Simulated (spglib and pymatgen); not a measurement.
Consider the following.

```
CELL_PARAMETERS angstrom
     -3.74636     4.85043     2.52500
      3.74636    -4.85043     2.52500
      3.74636     4.85043    -2.52500
ATOMIC_POSITIONS crystal
  Tb 0.35564 0.84214 0.19778
  Tb 0.64436 0.15786 0.80222
  Tb 0.14436 0.34214 0.48650
  Tb 0.85564 0.65786 0.51350
  Fe 0.25000 0.25000 0.00000
  Fe 0.75000 0.75000 0.00000
  C  0.12781 0.66376 0.79157
  C  0.87219 0.33624 0.20843
  C  0.37219 0.16376 0.53595
  C  0.62781 0.83624 0.46405
  C  0.07761 0.83572 0.91333
  C  0.92239 0.16428 0.08667
  C  0.42239 0.33572 0.75811
  C  0.57761 0.66428 0.24189
```

Problem. Determine the space group and list the independent atoms.

Solution. Orthorhombic, point group mmm, Pearson symbol oI28; the primitive cell holds 14 atoms. Sites, in one of the equivalent choices of origin:

Space group Ibam (No. 72); a = 7.4927 Å, b = 9.7009 Å, c = 5.0500 Å, α = 90.00°, β = 90.00°, γ = 90.00°

```tsv
atom	site	symmetry	x	y	z
Tb	8j	..m	0.1579	0.3556	0.0000
Fe	4a	222	0.0000	0.0000	0.2500
C	8j	..m	0.3362	0.1278	0.0000
C	8j	..m	0.1643	0.0776	0.0000
```

Coordinates from mp-1104152 of the Materials Project (computed, not measured). (spglib and pymatgen; tolerance 0.01 Å.)
